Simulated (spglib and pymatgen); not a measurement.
NaCr2FeO8: a form to analyse

```cif
data_Cr4Fe2Na2O16
_chemical_formula_sum 'Na2 Cr4 Fe2 O16'
_space_group_name_H-M_alt 'C2/m'
_space_group_IT_number 12
_space_group_name_Hall '-C 2y'
_cell_length_a 8.48146
_cell_length_b 5.49327
_cell_length_c 7.17575
_cell_angle_alpha 90.000
_cell_angle_beta 92.411
_cell_angle_gamma 90.000
loop_
_atom_site_label
_atom_site_type_symbol
_atom_site_symmetry_multiplicity
_atom_site_Wyckoff_symbol
_atom_site_fract_x
_atom_site_fract_y
_atom_site_fract_z
_atom_site_occupancy
Na1 Na 2 c 0.50000 0.50000 0.50000 1
Cr1 Cr 4 i 0.36818 0.00000 0.21154 1
Fe1 Fe 2 a 0.00000 0.00000 0.00000 1
O1 O 4 i 0.29309 0.00000 0.41441 1
O2 O 8 j 0.48160 0.25536 0.19497 1
O3 O 4 i 0.22680 0.00000 0.04508 1
```

Task: Treat the ions as point charges Na +1, Cr +6, Fe +3, O -2: what are the Madelung potentials and the lattice sum per formula unit?

Result: Ewald energy -663.38 eV per NaCr2FeO8 (-64006 kJ/mol). Potentials: Na (2c) -14.97 V, Cr (4i) -61.58 V, Fe (2a) -36.34 V, O (4i at 0.293, 0.000, 0.414) 26.40 V, O (8j) 29.37 V, O (4i at 0.227, 0.000, 0.045) 30.81 V (zero of potential: the cell average). This is the point-charge term alone, without repulsion, polarisation or covalency.

Structure: Materials Project mp-1210261, relaxed with DFT. Analysis: spglib and pymatgen, 0.01 Å.
